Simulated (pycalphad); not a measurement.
An equivalent pycalphad script:

```python
from pycalphad import Database, equilibrium, calculate, variables as v
import numpy as np
db = Database('COST507.tdb')
comps = ['MG', 'LI', 'AL', 'VA']
phases = ['AL12MG17', 'AL2LI3', 'AL4LI9', 'ALLI', 'ALLIMG_TAU', 'ALMG_BETA', 'ALMG_EPS', 'ALMG_GAMMA', 'BCC_A2', 'FCC_A1', 'HCP_A3', 'LIQUID']
eq = equilibrium(db, comps, phases, {v.X('LI'): 0.0706, v.X('AL'): 0.0859, v.T: np.arange(1050, 349, -25), v.P: 101325, v.N: 1}, output=['HM', 'SM'])
```

All values are pycalphad results on the COST 507 light-alloy database (1999) (1 atm), not direct measurements. The data set is of 1999 and partly superseded. Phase fractions are per mole of atoms. Kinetics are ignored, which matters at the lower temperatures.

Results at three of the temperatures:

```
T = 850.00 K, P = 101325 Pa, N = 1 mol of atoms
G = -40315 J/mol, H = 20558 J/mol, S = 71.62 J/(mol K)  (SER reference)
chemical potentials (J/mol): Mg -37309, Li -61328, Al -52564
phase             fraction      x(Mg)      x(Li)      x(Al)
LIQUID              0.8169     0.8256     0.0753     0.0990
HCP_A3              0.1831     0.9233     0.0495     0.0273
```

```
T = 700.00 K, P = 101325 Pa, N = 1 mol of atoms
G = -30671 J/mol, H = 10993 J/mol, S = 59.52 J/(mol K)  (SER reference)
chemical potentials (J/mol): Mg -28787, Li -48300, Al -34681
phase             fraction      x(Mg)      x(Li)      x(Al)
HCP_A3              1.0000     0.8435     0.0706     0.0859
```

```
T = 525.00 K, P = 101325 Pa, N = 1 mol of atoms
G = -21219 J/mol, H = 3821 J/mol, S = 47.70 J/(mol K)  (SER reference)
chemical potentials (J/mol): Mg -19146, Li -41938, Al -24547
phase             fraction      x(Mg)      x(Li)      x(Al)
HCP_A3              0.8858     0.9515     0.0165     0.0321
ALLI                0.1142     0.0062     0.4904     0.5034
```

Changes of the phase set, refined by bisection:

| T (K) | phases above | phases below |
|---|---|---|
| 859.0 | liquid | hcp + liquid |
| 705.7 | hcp + liquid | hcp |
| 661.1 | hcp | ALLI + hcp |
| 420.8 | ALLI + hcp | ALLI + ALMG_GAMMA + hcp |

Database names, with the compositions (at.%) that they take in these runs: ALLI: Al 49-51 Li 49 Mg 0-2; ALMG_GAMMA: Mg 59 Al 41. HCP_A3 is hcp.
